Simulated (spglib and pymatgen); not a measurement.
LaAsIr: a form to analyse

```
LaAsIr
1.0
   -2.10792     2.10792     7.47954
    2.10792    -2.10792     7.47954
    2.10792     2.10792    -7.47954
La As Ir
2 2 2
Cartesian
  2.10792   0.00000   3.71285
  0.00000   0.00000   7.45262
  0.00000   2.10792   4.89820
  0.00000   0.00000   1.15843
  0.00000   2.10792   2.42876
  0.00000   0.00000  13.64808
```

### Question
Compute the reciprocal basis b1, b2, b3 (a_i·b_j = 2π δ_ij).

### Answer
rows in 1/Å:
```
0.0000  1.4904  0.4200
1.4904  0.0000  0.4200
1.4904  1.4904  0.0000
```

Zone volume 1.866 Å⁻³.

### Question
How many irreducible k-points remain of a Γ-centred 12×12×12 mesh, with time reversal?

### Answer
163 of 1728.

Structure: Materials Project mp-1071028, relaxed with DFT. Worked out with spglib and pymatgen to 0.01 Å.
